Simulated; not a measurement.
# Sc on Cu(110): change of the work function, part 3 of 5

Wanted: Δφ(θ) for Sc/Cu(110), starting from the longbridge site.

Plane-wave DFT, r2SCAN, built-in PAW (the session's first sound run).

So far, work function, upper face (eV): step 2 (the clean slab) 4.41; step 3 (21 atoms, coverage 0.25 ML, cell 2x2) 2.74.

### 4. The covered slab, k-mesh 4×6×1, coverage 0.5 ML

System of this step: Sc/Cu(110). The cell holds 22 atoms: 20 Cu and 2 Sc. Cell: a = 7.220 Å, b = 5.105 Å, c = 25.528 Å, α = 90.0°, β = 90.0°, γ = 90.0°. Vacuum lies along c.

Another coverage, to see how the dipoles act on each other as their distance changes.

Input file input.yaml:

```yaml
crystal:
  lattice:
    - [7.22, 0.0, 0.0]
    - [0.0, 5.1053109602, 0.0]
    - [0.0, 0.0, 25.5283906317]
  atoms:
    - { symbol: Cu, position: [0.0, 0.0, 0.3525486636] }
    - { symbol: Cu, position: [0.25, 0.25, 0.4025450679] }
    - { symbol: Cu, position: [0.0, 0.0, 0.4501097593] }
    - { symbol: Cu, position: [0.25, 0.25, 0.5018409027] }
    - { symbol: Cu, position: [0.0, 0.0, 0.545323978] }
    - { symbol: Cu, position: [0.0, 0.5, 0.3525486636] }
    - { symbol: Cu, position: [0.25, 0.75, 0.4025450679] }
    - { symbol: Cu, position: [0.0, 0.5, 0.4501097593] }
    - { symbol: Cu, position: [0.25, 0.75, 0.5018409027] }
    - { symbol: Cu, position: [0.0, 0.5, 0.545323978] }
    - { symbol: Cu, position: [0.5, 0.0, 0.3525486636] }
    - { symbol: Cu, position: [0.75, 0.25, 0.4025450679] }
    - { symbol: Cu, position: [0.5, 0.0, 0.4501097593] }
    - { symbol: Cu, position: [0.75, 0.25, 0.5018409027] }
    - { symbol: Cu, position: [0.5, 0.0, 0.545323978] }
    - { symbol: Cu, position: [0.5, 0.5, 0.3525486636] }
    - { symbol: Cu, position: [0.75, 0.75, 0.4025450679] }
    - { symbol: Cu, position: [0.5, 0.5, 0.4501097593] }
    - { symbol: Cu, position: [0.75, 0.75, 0.5018409027] }
    - { symbol: Cu, position: [0.5, 0.5, 0.545323978] }
    - { symbol: Sc, position: [0.25, 0.0, 0.6474513364] }
    - { symbol: Sc, position: [0.75, 0.5, 0.6474513364] }
kpoints:
  mp_grid: { grid: [4, 6, 1] }
hamiltonian:
  xc: r2scan
scf:
  occupations: { method: fermi_dirac, width: 0.1 }
  convergence: { dr2_threshold: 1.0e-08 }
efield:
  axis: 3
  dipole_correction: true
  ramp_position: 0.97
  ramp_width: 0.06
relax:
  f_tol: 0.02
  max_steps: 60
  constraints: [{ sites: [0, 1, 5, 6, 10, 11, 15, 16] }]
output:
  bader: true
  dos: { projected: true, e_range: [-8, 4] }
  write_potential: true
  write_density: true
  volumetric_format: npy
```

Run with:

```console
$ dft run input.yaml --threads 4 --pin off --max-ram 12288MiB --backend cpu --events-out ev --progress --plain --runs-dir out
```

Numbers of over 12 decimals in the logs are rounded to 6 here.

What it wrote:

```text
[...]
Crystal: 22 atoms, lattice volume = 940.985 Å³
Basis set: ecut = 500 eV, 23909 PW (Γ), exchange–correlation on 216×160×768 points (64 copies of the dense FFT grid, shifted against one another)
Bands: 242, of which v1, the nominal top of the filled ones, is band 201 counted from 1 (200 counted from 0)
Symmetry: 8 space group operations
[...]
k-points: 12 of 24
[...]
SCF iter   1: F=—  HF=-136895.293629 eV  |F-HF|=—  |Δ(HF+E_count)|=         —  Δρ=2.96e-2  dr2=2.56e1  dr2_τ=8.65e-2  ethr=1.77e-3  p=0.192 e·Å  D=3.69e-2 V/Å  ΔV_dip=-0.94 eV  dr2_dipole=7.90e0  V_vac-E_F(+/−)=3.27/4.21 eV  ⟨swp⟩=8.2  Hψ=12492  notcnv=0  defer=72
[...]
SCF iter  18: F=-136894.357713 eV  HF=-136894.357713 eV  |F-HF|=1.01e-8  |Δ(HF+E_count)|=  5.82e-10  Δρ=4.50e-7  dr2=2.96e-9  dr2_τ=3.82e-11  ethr=2.49e-12  p=0.176 e·Å  D=3.39e-2 V/Å  ΔV_dip=-0.87 eV  dr2_dipole=1.04e-10  V_vac-E_F(+/−)=3.36/4.23 eV  ⟨swp⟩=17.0  Hψ=21096  notcnv=0
SCF 1 converged in 18 iterations: F = -136894.357713 eV  dr2 = 2.96e-9
[...]
relax step   1: F+E_penalty+E_count = -136894.35771266 eV  Δ(F+E_penalty+E_count) = +0.000e0 eV  max|allowed force component| = 1.778e0 eV/Å  Δτ_max = 0.0000 Å  (18 SCF iters, accepted)
[...]
SCF iter  16: F=-136895.179577 eV  HF=-136895.179577 eV  |F-HF|=1.34e-9  |Δ(HF+E_count)|=   1.09e-8  Δρ=4.17e-7  dr2=2.43e-9  dr2_τ=2.41e-11  ethr=2.49e-12  p=0.189 e·Å  D=3.63e-2 V/Å  ΔV_dip=-0.93 eV  dr2_dipole=3.40e-11  V_vac-E_F(+/−)=3.33/4.26 eV  ⟨swp⟩=12.3  Hψ=20037  notcnv=0
SCF 2 converged in 16 iterations: F = -136895.179577 eV  dr2 = 2.43e-9
relax step   2: F+E_penalty+E_count = -136895.17957670 eV  Δ(F+E_penalty+E_count) = -8.219e-1 eV  max|allowed force component| = 1.883e0 eV/Å  Δτ_max = 0.1999 Å  (16 SCF iters, accepted)
SCF iter   1: F=—  HF=-136895.268138 eV  |F-HF|=—  |Δ(HF+E_count)|=         —  Δρ=5.43e-3  dr2=3.81e-1  dr2_τ=4.74e0  ethr=8.81e-4  p=0.189 e·Å  D=3.63e-2 V/Å  ΔV_dip=-0.93 eV  dr2_dipole=6.74e-3  V_vac-E_F(+/−)=3.34/4.27 eV  ⟨swp⟩=4.5  Hψ=6538  notcnv=0  defer=177
[...]
SCF iter  16: F=-136896.060382 eV  HF=-136896.060382 eV  |F-HF|=3.78e-10  |Δ(HF+E_count)|=   1.04e-8  Δρ=3.80e-7  dr2=1.48e-9  dr2_τ=2.24e-11  ethr=2.49e-12  p=0.211 e·Å  D=4.06e-2 V/Å  ΔV_dip=-1.04 eV  dr2_dipole=1.00e-10  V_vac-E_F(+/−)=3.26/4.29 eV  ⟨swp⟩=14.5  Hψ=20525  notcnv=0
SCF 3 converged in 16 iterations: F = -136896.060382 eV  dr2 = 1.48e-9
relax step   3: F+E_penalty+E_count = -136896.06038231 eV  Δ(F+E_penalty+E_count) = -8.808e-1 eV  max|allowed force component| = 1.821e0 eV/Å  Δτ_max = 0.1935 Å  (16 SCF iters, accepted)
[...]
relax step   4: F+E_penalty+E_count = -136896.81884830 eV  Δ(F+E_penalty+E_count) = -7.585e-1 eV  max|allowed force component| = 1.465e0 eV/Å  Δτ_max = 0.1949 Å  (16 SCF iters, accepted)
[...]
relax step   5: F+E_penalty+E_count = -136897.36676004 eV  Δ(F+E_penalty+E_count) = -5.479e-1 eV  max|allowed force component| = 8.909e-1 eV/Å  Δτ_max = 0.1953 Å  (15 SCF iters, accepted)
[...]
relax step   6: F+E_penalty+E_count = -136897.86796170 eV  Δ(F+E_penalty+E_count) = -5.012e-1 eV  max|allowed force component| = 7.082e-1 eV/Å  Δτ_max = 0.2000 Å  (15 SCF iters, accepted)
[...]
relax step   7: F+E_penalty+E_count = -136898.28946602 eV  Δ(F+E_penalty+E_count) = -4.215e-1 eV  max|allowed force component| = 3.805e-1 eV/Å  Δτ_max = 0.2000 Å  (16 SCF iters, accepted)
[...]
relax step   8: F+E_penalty+E_count = -136898.45199925 eV  Δ(F+E_penalty+E_count) = -1.625e-1 eV  max|allowed force component| = 3.497e-1 eV/Å  Δτ_max = 0.1943 Å  (14 SCF iters, accepted)
[...]
relax step   9: F+E_penalty+E_count = -136898.48818942 eV  Δ(F+E_penalty+E_count) = -3.619e-2 eV  max|allowed force component| = 2.901e-2 eV/Å  Δτ_max = 0.0374 Å  (12 SCF iters, accepted)
SCF iter   1: F=—  HF=-136898.479034 eV  |F-HF|=—  |Δ(HF+E_count)|=         —  Δρ=3.76e-4  dr2=3.32e-3  dr2_τ=1.16e-2  ethr=1.58e-6  p=0.361 e·Å  D=6.94e-2 V/Å  ΔV_dip=-1.77 eV  dr2_dipole=7.33e-4  V_vac-E_F(+/−)=2.70/4.47 eV  ⟨swp⟩=2.8  Hψ=5682  notcnv=0  defer=173
[...]
SCF iter  10: F=-136898.488612 eV  HF=-136898.488612 eV  |F-HF|=3.78e-9  |Δ(HF+E_count)|=   1.79e-8  Δρ=5.58e-7  dr2=2.48e-9  dr2_τ=5.65e-11  ethr=2.49e-12  p=0.362 e·Å  D=6.97e-2 V/Å  ΔV_dip=-1.78 eV  dr2_dipole=1.10e-10  V_vac-E_F(+/−)=2.69/4.47 eV  ⟨swp⟩=11.9  Hψ=19942  notcnv=0
SCF 10 converged in 10 iterations: F = -136898.488612 eV  dr2 = 2.48e-9
relax step  10: F+E_penalty+E_count = -136898.48861231 eV  Δ(F+E_penalty+E_count) = -4.229e-4 eV  max|allowed force component| = 5.628e-3 eV/Å  Δτ_max = 0.0054 Å  (10 SCF iters, accepted)
[...]
SCF iter   7: F=-136898.488612 eV  HF=-136898.488612 eV  |F-HF|=2.30e-9  |Δ(HF+E_count)|=   1.22e-9  Δρ=3.36e-7  dr2=1.39e-9  dr2_τ=3.41e-12  ethr=1.00e-12  p=0.362 e·Å  D=6.97e-2 V/Å  ΔV_dip=-1.78 eV  dr2_dipole=1.48e-11  V_vac-E_F(+/−)=2.69/4.47 eV  ⟨swp⟩=6.6  Hψ=17360  notcnv=0
SCF 11 converged in 7 iterations: F = -136898.488612 eV  dr2 = 1.39e-9
[...]
SCF converged after 7 iterations
[...]
Free energy (F): -136898.488612 eV
[...]
Internal energy: -136898.190246 eV  (E = F + TS)
E sigma→0 (E₀):  -136898.339429 eV
Entropy (-TS):   -0.298366 eV (-13.562 meV/atom)
Fermi energy:    2.243305 eV
Dipole field:    D = 0.069654 V/Å  (p = 0.362216 e·Å, saw-weighted, corrected)
Work function:   Φ+ = 2.6949 eV   Φ− = 4.4730 eV
[...]
--- Forces (eV/Å), atoms counted from 1 ---
  atom   1  Cu     0.00584915     0.00000000     0.59617707
  atom   2  Cu     0.00000000    -0.06184269    -0.59402374
  atom   3  Cu    -0.00196404    -0.00000000    -0.00175192
  atom   4  Cu     0.00000000    -0.00238088    -0.00511332
  atom   5  Cu    -0.00062301     0.00000000     0.00190533
  atom   6  Cu    -0.00584915     0.00000000     0.59617707
  atom   7  Cu     0.00000000     0.06184269    -0.59402374
  atom   8  Cu     0.00196404    -0.00000000    -0.00175192
  atom   9  Cu     0.00000000     0.00238088    -0.00511332
  atom  10  Cu     0.00062301     0.00000000     0.00190533
  atom  11  Cu    -0.00584915     0.00000000     0.59617707
  atom  12  Cu     0.00000000     0.06184269    -0.59402374
  atom  13  Cu     0.00196404    -0.00000000    -0.00175192
  atom  14  Cu     0.00000000     0.00238088    -0.00511332
  atom  15  Cu     0.00062301     0.00000000     0.00190533
  atom  16  Cu     0.00584915     0.00000000     0.59617707
  atom  17  Cu     0.00000000    -0.06184269    -0.59402374
  atom  18  Cu    -0.00196404    -0.00000000    -0.00175192
  atom  19  Cu     0.00000000    -0.00238088    -0.00511332
  atom  20  Cu    -0.00062301     0.00000000     0.00190533
  atom  21  Sc     0.00000000     0.00000000     0.00561954
  atom  22  Sc     0.00000000     0.00000000     0.00561954
  max |Σ_I F_I| component: 1.28e-5 eV/Å
--- Band table (eV; the first three rows and the last of 12) ---
  k-point 0: bands = [... 197 lower, 1.7310, 1.9434, 1.9585, 1.9657, 2.0374, 2.3535, 2.7269, 2.9504, ... 37 higher]
  k-point 1: bands = [... 197 lower, 1.5709, 1.5996, 1.7332, 1.9062, 2.1908, 2.4378, 2.8279, 2.9046, ... 37 higher]
  k-point 2: bands = [... 197 lower, 1.2240, 1.3480, 1.5303, 1.9767, 2.2178, 2.5602, 2.6627, 2.7961, ... 37 higher]
  k-point 11: bands = [... 197 lower, 1.5789, 1.6254, 1.6254, 2.5852, 2.5852, 2.8357, 2.8357, 3.0390, ... 37 higher]
--- Relaxed structure (10 steps of the walk, 10 accepted, 0 SCFs on fresh bases) ---
  F+E_penalty+E_count = -136898.48861231 eV   max|allowed force component| = 5.628e-3 eV/Å
  atoms:
    - { symbol: Cu, position: [0.0, 0.0, 0.3525486636] }
    - { symbol: Cu, position: [0.25, 0.25, 0.4025450679] }
    - { symbol: Cu, position: [-0.00448378, 0, 0.452326] }
    - { symbol: Cu, position: [0.25, 0.235846, 0.498855] }
    - { symbol: Cu, position: [-0.070198, 0, 0.557753] }
    - { symbol: Cu, position: [0.0, 0.5, 0.3525486636] }
    - { symbol: Cu, position: [0.25, 0.750000, 0.4025450679] }
    - { symbol: Cu, position: [0.00448378, 0.5, 0.452326] }
    - { symbol: Cu, position: [0.25, 0.764154, 0.498855] }
    - { symbol: Cu, position: [0.070198, 0.5, 0.557753] }
    - { symbol: Cu, position: [0.5, 0.0, 0.3525486636] }
    - { symbol: Cu, position: [0.750000, 0.25, 0.4025450679] }
    - { symbol: Cu, position: [0.504484, 0, 0.452326] }
    - { symbol: Cu, position: [0.750000, 0.264154, 0.498855] }
    - { symbol: Cu, position: [0.570198, 0, 0.557753] }
    - { symbol: Cu, position: [0.5, 0.5, 0.3525486636] }
    - { symbol: Cu, position: [0.750000, 0.750000, 0.4025450679] }
    - { symbol: Cu, position: [0.495516, 0.5, 0.452326] }
    - { symbol: Cu, position: [0.750000, 0.735846, 0.498855] }
    - { symbol: Cu, position: [0.429802, 0.5, 0.557753] }
    - { symbol: Sc, position: [0.25, 0, 0.594644] }
    - { symbol: Sc, position: [0.750000, 0.5, 0.594644] }
--- Bader charges: 22 sites ---
  site symbol  charge [e]  shift [e]
     0     Cu     -0.0011     0.0003
     1     Cu     -0.0144     0.0002
     2     Cu      0.0321     0.0003
     3     Cu     -0.1591     0.0002
     4     Cu     -0.5886     0.0001
     5     Cu     -0.0011     0.0003
     6     Cu     -0.0144     0.0002
     7     Cu      0.0321     0.0003
     8     Cu     -0.1591     0.0002
     9     Cu     -0.5886     0.0001
    10     Cu     -0.0011     0.0003
    11     Cu     -0.0144     0.0002
    12     Cu      0.0321     0.0003
    13     Cu     -0.1591     0.0002
    14     Cu     -0.5886     0.0001
    15     Cu     -0.0011     0.0003
    16     Cu     -0.0144     0.0002
    17     Cu      0.0321     0.0003
    18     Cu     -0.1591     0.0002
    19     Cu     -0.5886     0.0001
    20     Sc      1.4624     0.0001
    21     Sc      1.4624     0.0001
  estimated error of the sums over rays = 3.5e-4 e
```

It took 48 min on 4 threads of Arm Neoverse V1, shared host; peak memory 9.2 GiB.

Step by step:

```csv
step,energy less that of the first step (eV),largest force component (eV/Å)
1,0.0000,1.7785
2,-0.8219,1.8829
3,-1.7027,1.8214
4,-2.4611,1.4653
5,-3.0090,0.8909
6,-3.5102,0.7082
7,-3.9318,0.3805
8,-4.0943,0.3497
9,-4.1305,0.0290
10,-4.1309,0.0056
```

The run keeps the 8 symmetry operations that it works with, so distortions that break them were not tested.

The atoms that moved most (Å):

| atom | dx | dy | dz | length |
| --- | --- | --- | --- | --- |
| Sc21 | 0.000 | 0.000 | -1.348 | 1.348 |
| Sc22 | 0.000 | 0.000 | -1.348 | 1.348 |
| Cu5 | -0.507 | 0.000 | 0.317 | 0.598 |
| Cu10 | 0.507 | 0.000 | 0.317 | 0.598 |
| Cu15 | 0.507 | 0.000 | 0.317 | 0.598 |
| Cu20 | -0.507 | 0.000 | 0.317 | 0.598 |
| Cu4 | 0.000 | -0.072 | -0.076 | 0.105 |
| Cu9 | 0.000 | 0.072 | -0.076 | 0.105 |

The relaxed structure:

```
Cu Sc
1.0
     7.22000    0.00000    0.00000
     0.00000    5.10531    0.00000
     0.00000    0.00000   25.52839
Cu Sc
20 2
Direct
  0.00000 0.00000 0.35255
  0.25000 0.25000 0.40255
  0.99552 0.00000 0.45233
  0.25000 0.23585 0.49885
  0.92980 0.00000 0.55775
  0.00000 0.50000 0.35255
  0.25000 0.75000 0.40255
  0.00448 0.50000 0.45233
  0.25000 0.76415 0.49885
  0.07020 0.50000 0.55775
  0.50000 0.00000 0.35255
  0.75000 0.25000 0.40255
  0.50448 0.00000 0.45233
  0.75000 0.26415 0.49885
  0.57020 0.00000 0.55775
  0.50000 0.50000 0.35255
  0.75000 0.75000 0.40255
  0.49552 0.50000 0.45233
  0.75000 0.73585 0.49885
  0.42980 0.50000 0.55775
  0.25000 0.00000 0.59464
  0.75000 0.50000 0.59464
```

This step gave:

| Property | Result |
| --- | --- |
| energy at zero smearing | -136898.3394 eV |
| work function, upper face | 2.695 eV |
| work function, lower face | 4.473 eV |
| dipole along the normal | 0.3622 e·Å |
| step between the vacuum levels | -1.778 eV |

The density of states has structure finer than the step of the table below, so its rows give means over 0.5 eV, whole bins alone (the curve runs from -8 to 1.98 eV). Peaks (eV: height): -3.19: 125, -2.98: 107, -2.80: 108, -2.59: 106, -2.38: 105, -1.83: 111, -1.68: 125.

The density of states by energy, zero at the Fermi level; means over each step:

| energy (eV) | density of states (states/eV a cell) |
| --- | --- |
| -7.5 | 2.07 |
| -7.0 | 2.45 |
| -6.5 | 4.19 |
| -6.0 | 3.86 |
| -5.5 | 6.25 |
| -5.0 | 16.9 |
| -4.5 | 32.6 |
| -4.0 | 41.0 |
| -3.5 | 58.2 |
| -3.0 | 76.6 |
| -2.5 | 69.8 |
| -2.0 | 68.3 |
| -1.5 | 41.8 |
| -1.0 | 7.75 |
| -0.5 | 9.86 |
| 0.0 | 9.07 |
| 0.5 | 11.6 |
| 1.0 | 9.82 |
| 1.5 | 16.0 |

Projected DOS per atom over height of the atomic layer and energy from the Fermi level. Layers: Cu4 Cu4 Cu4 Cu4 Cu4 Sc2 from below.

Ten even steps from '0' (0.02 states/eV) to '9' (6.68 states/eV), each cell a mean:
```
000005
000008
000003
000003
000001
000001
000000
421000
955410
654550
445480
354460
142350
133430
012310
001110
000000
000000
000000
000000
000000
000000
```
Columns: height of the atomic layer (Å) from 9 to 15.2 (not evenly spaced); rows upwards: energy from the Fermi level (eV) from -7.96 to 1.95.

The relaxation took 10 steps and lowered the energy by 4.1 eV; the largest force on the free atoms ends at 0.0056 eV/Å.

The covered face has 2.69 eV, -1.71 eV against the clean one; the bare back face has moved by +0.16 eV, a measure of how thin the slab is.

### 5. The covered slab, k-mesh 8×12×1, coverage 1 ML

System of this step: Sc/Cu(110). The cell holds 6 atoms: 5 Cu and 1 Sc. Cell: a = 3.610 Å, b = 2.553 Å, c = 25.528 Å, α = 90.0°, β = 90.0°, γ = 90.0°. Vacuum lies along c.

Another coverage, to see how the dipoles act on each other as their distance changes.

input.yaml, the sections that differ from step 4:

```yaml
crystal:
  lattice:
    - [3.61, 0.0, 0.0]
    - [0.0, 2.5526554801, 0.0]
    - [0.0, 0.0, 25.5283906317]
  atoms:
    - { symbol: Cu, position: [0.0, 0.0, 0.3525486636] }
    - { symbol: Cu, position: [0.5, 0.5, 0.4025450679] }
    - { symbol: Cu, position: [0.0, 0.0, 0.4501097593] }
    - { symbol: Cu, position: [0.5, 0.5, 0.5018409027] }
    - { symbol: Cu, position: [0.0, 0.0, 0.545323978] }
    - { symbol: Sc, position: [0.5, 0.0, 0.6474513364] }
kpoints:
  mp_grid: { grid: [8, 12, 1] }
relax:
  f_tol: 0.02
  max_steps: 60
  constraints: [{ sites: [0, 1] }]
output:
  bader: true
  write_potential: true
  write_density: true
  volumetric_format: npy
# hamiltonian, scf, efield: as in step 4
```

What it wrote:

```text
[...]
Crystal: 6 atoms, lattice volume = 235.246 Å³
Basis set: ecut = 500 eV, 5993 PW (Γ), exchange–correlation on 108×80×768 points (64 copies of the dense FFT grid, shifted against one another)
Bands: 64, of which v1, the nominal top of the filled ones, is band 53 counted from 1 (52 counted from 0)
Symmetry: 4 space group operations
[...]
- { symbol: Cu, position: [0.0, 0.0, 0.546194] }
    - { symbol: Sc, position: [0.5, 0.0, 0.619318] }
--- Bader charges: 6 sites ---
  site symbol  charge [e]  shift [e]
     0     Cu     -0.0041     0.0004
     1     Cu     -0.0173     0.0003
     2     Cu      0.0155     0.0001
     3     Cu     -0.0810     0.0000
     4     Cu     -0.6144     0.0001
     5     Sc      0.7014     0.0000
  estimated error of the sums over rays = 5.0e-4 e
[key lines of the parts left out:]
SCF converged after 7 iterations
Free energy (F): -35294.194262 eV
Fermi energy:    2.595551 eV
Dipole field:    D = 0.021735 V/Å  (p = 0.028257 e·Å, saw-weighted, corrected)
Work function:   Φ+ = 3.7755 eV   Φ− = 4.3304 eV
```

It took 5.4 min on 4 threads; peak memory 1.4 GiB.

Step by step:

```csv
step,energy less that of the first step (eV),largest force component (eV/Å)
1,0.0000,0.9717
2,-0.2332,0.8851
3,-0.4149,0.5682
4,-0.4867,0.1458
5,-0.5023,0.0788
6,-0.5029,0.0312
7,-0.5030,0.0008
```

The run keeps the 4 symmetry operations that it works with, so distortions that break them were not tested.

The atoms that moved most (Å):

```
atom     dx     dy      dz  length
 Sc6  0.000  0.000  -0.718   0.718
 Cu5  0.000  0.000   0.022   0.022
 Cu3  0.000  0.000  -0.013   0.013
```

Final coordinates:

```cif
data_structure
_symmetry_space_group_name_H-M 'P 1'
_symmetry_Int_Tables_number 1
_cell_length_a 3.6100
_cell_length_b 2.5527
_cell_length_c 25.5284
_cell_angle_alpha 90.000
_cell_angle_beta 90.000
_cell_angle_gamma 90.000
_cell_volume 235.25
loop_
_atom_site_label
_atom_site_type_symbol
_atom_site_fract_x
_atom_site_fract_y
_atom_site_fract_z
_atom_site_occupancy
Cu1 Cu 0.00000 0.00000 0.35255 1
Cu2 Cu 0.50000 0.50000 0.40255 1
Cu3 Cu 0.00000 0.00000 0.44959 1
Cu4 Cu 0.50000 0.50000 0.50181 1
Cu5 Cu 0.00000 0.00000 0.54619 1
Sc6 Sc 0.50000 0.00000 0.61932 1
```

Running mean over 1.276 Å of the planar mean; the ramp of the sawtooth is left out. Table of electron's electrostatic potential energy less the Fermi level by z:

z (Å), electron's electrostatic potential energy less the Fermi level (eV) and a bar from the least value:
```
        4        4.3 ##############################
        5        4.3 ##############################
        6        4.3 ##############################
        7        4.1 #############################
        8        1.0 #######################
        9       -7.3 #####
       10       -8.6 ##
       11       -9.3 #
       12       -8.2 ###
       13       -9.7 
       14       -8.4 ###
       15       -5.6 #########
       16       -9.7 
       17       -0.4 ####################
       18        3.1 ###########################
       19        3.7 #############################
       20        3.8 #############################
       21        3.8 #############################
       22        3.8 #############################
```

The relaxation took 7 steps and lowered the energy by 0.50 eV; the largest force on the free atoms ends at 8.3e-4 eV/Å.

The covered face has 3.78 eV, -0.63 eV against the clean one; the bare back face has moved by +0.01 eV, a measure of how thin the slab is.

### 6. Work function against coverage

This step: plane-wave DFT, r2SCAN, built-in PAW; work function against coverage.

The runs are now put side by side.

Numbers from this step:

```
work function of the clean face     : 4.409 eV
largest change of the work function : -1.714 eV
```

The work function of the covered face by coverage:

| coverage (adsorbates/nm²) | work function of the covered face (eV) |
| --- | --- |
| 0.00 | 4.41 |
| 2.71 | 2.74 |
| 5.43 | 2.69 |
| 10.85 | 3.78 |

The dipole per adsorbate comes from the change of the cell's dipole. Coverage, by row:

```csv
coverage (1/nm²),coverage (ML),work function (eV),change (eV),"dipole per adsorbate, positive end outwards (debye)",mean height of the added atoms over the highest substrate atom (Å)
2.713,0.25,2.74,-1.669,1.636,1.177
5.426,0.5,2.695,-1.714,0.915,0.9418
10.85,1,3.776,-0.6335,0.159,1.867
```

(Part 3 of 5 ends here.)

[Logs are printed without paths, hosts, clocks, repeated set-up lines and the standing remarks that a program may print on its own settings, such as how far it seeks lower states.]

[Hosts, paths, dates, database ids (printed as entryN), source tags and the programs' standing remarks are cut or masked in the printed files.]

[Maps of the electrostatic potential energy from the program leave out the sawtooth potential of an applied field or a dipole correction, so their vacuum need not be flat; planar profiles and work functions include it.]
